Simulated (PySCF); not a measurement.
Gas-phase reaction: 2 Ga(CH3)3 + H2 → 2 GaH + 6 CH3

Computed with PySCF and rigid-rotor harmonic-oscillator thermochemistry at 1 bar. † marks an energy on the PBE0/def2-TZVP geometry and frequencies; other levels use their own. MP2 and CCSD(T) freeze the core. Open shells (unrestricted): CH3 (multiplicity 2); the rest are closed-shell singlets. B3LYP is the form with VWN-RPA correlation. Ga: all electrons, no relativistic terms. Methyl groups turn as free rotors in Ga(CH3)3. GaH: computed as isolated molecules; such fragments, hydroxides, amides, oligomers or adducts are transient or little studied in the gas. MP2 isn't extrapolated to the basis-set limit; its ΔH°(298 K) is 1369.1 kJ in def2-SVP and 1443.3 kJ in def2-TZVPP. CCSD(T) isn't extrapolated to the basis-set limit. The harmonic model lacks anharmonicity and excited electronic states, which grow with temperature; levels with a mode under 35 cm⁻¹ are left out.

```json
[
 {"level": "B3LYP/def2-TZVP†", "ΔE electronic, kJ": "1271", "ΔH°(298 K), kJ": "1204", "ΔS°(298 K), J/K": "724", "ΔG°(1200 K), kJ": "330"},
 {"level": "BLYP/def2-TZVP†", "ΔE electronic, kJ": "1239", "ΔH°(298 K), kJ": "1172", "ΔS°(298 K), J/K": "724", "ΔG°(1200 K), kJ": "298"},
 {"level": "CCSD(T)/def2-SVP†", "ΔE electronic, kJ": "1336", "ΔH°(298 K), kJ": "1269", "ΔS°(298 K), J/K": "724", "ΔG°(1200 K), kJ": "395"},
 {"level": "HF/def2-TZVP†", "ΔE electronic, kJ": "897", "ΔH°(298 K), kJ": "830", "ΔS°(298 K), J/K": "724", "ΔG°(1200 K), kJ": "-44"},
 {"level": "MP2/def2-SVP†", "ΔE electronic, kJ": "1436", "ΔH°(298 K), kJ": "1369", "ΔS°(298 K), J/K": "724", "ΔG°(1200 K), kJ": "496"},
 {"level": "PBE/def2-SVP", "ΔE electronic, kJ": "1415", "ΔH°(298 K), kJ": "1349", "ΔS°(298 K), J/K": "725", "ΔG°(1200 K), kJ": "475"},
 {"level": "PBE/def2-TZVP†", "ΔE electronic, kJ": "1387", "ΔH°(298 K), kJ": "1320", "ΔS°(298 K), J/K": "724", "ΔG°(1200 K), kJ": "447"},
 {"level": "PBE0/def2-QZVP†", "ΔE electronic, kJ": "1375", "ΔH°(298 K), kJ": "1308", "ΔS°(298 K), J/K": "724", "ΔG°(1200 K), kJ": "434"},
 {"level": "PBE0/def2-SVP†", "ΔE electronic, kJ": "1400", "ΔH°(298 K), kJ": "1332", "ΔS°(298 K), J/K": "724", "ΔG°(1200 K), kJ": "459"},
 {"level": "PBE0/def2-TZVP", "ΔE electronic, kJ": "1375", "ΔH°(298 K), kJ": "1308", "ΔS°(298 K), J/K": "724", "ΔG°(1200 K), kJ": "434"},
 {"level": "ωB97X-V/def2-TZVP†", "ΔE electronic, kJ": "1437", "ΔH°(298 K), kJ": "1370", "ΔS°(298 K), J/K": "724", "ΔG°(1200 K), kJ": "497"}
]
```
ΔH° is lowest at HF/def2-TZVP† and highest at ωB97X-V/def2-TZVP†. No reference value is set beside these.
